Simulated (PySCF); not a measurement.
Gas-phase reaction: 3 SiOF2 → SiO + 2 FO + 2 SiF2

Computed with PySCF (xtb for GFN2) and rigid-rotor harmonic-oscillator thermochemistry at 1 bar. † marks an energy on the PBE0/def2-TZVP geometry and frequencies; other levels use their own. 6-31G* has spherical d functions here. Open shells (unrestricted): FO (multiplicity 2, electronic degeneracy 4); the rest are closed-shell singlets. GFN2 has no spin-polarisation term. Spin-orbit splitting is ignored; it lowers the true energy and changes the entropy of FO. SiOF2: computed as isolated molecules; such fragments, hydroxides, amides, oligomers or adducts are transient or little studied in the gas. The harmonic model lacks anharmonicity and excited electronic states, which grow with temperature; levels with a mode under 35 cm⁻¹ are left out.

ΔH° and ΔS° at 298 K: BLYP/def2-TZVP† 1411 kJ, 328 J/K; GFN2-xTB 1990 kJ, 317 J/K; HF/6-31G* 1317 kJ, 332 J/K; HF/def2-TZVP† 1413 kJ, 328 J/K; M06-2X/def2-TZVP† 1567 kJ, 328 J/K.

### Question
With the heat capacities included, give log10 K (1 bar) at 500, 800, 1000, 1400, 2000 K from BLYP/def2-TZVP†, GFN2-xTB, HF/6-31G*, HF/def2-TZVP†, M06-2X/def2-TZVP†.

### Answer
```tsv
T (K)	BLYP/def2-TZVP†	GFN2-xTB	HF/6-31G*	HF/def2-TZVP†	M06-2X/def2-TZVP†
500	-130.3	-191.4	-120.1	-130.5	-146.5
800	-75.1	-113.4	-68.6	-75.2	-85.2
1000	-56.7	-87.5	-51.4	-56.8	-64.8
1400	-35.8	-57.9	-31.9	-35.8	-41.6
2000	-20.2	-35.8	-17.3	-20.2	-24.2
```
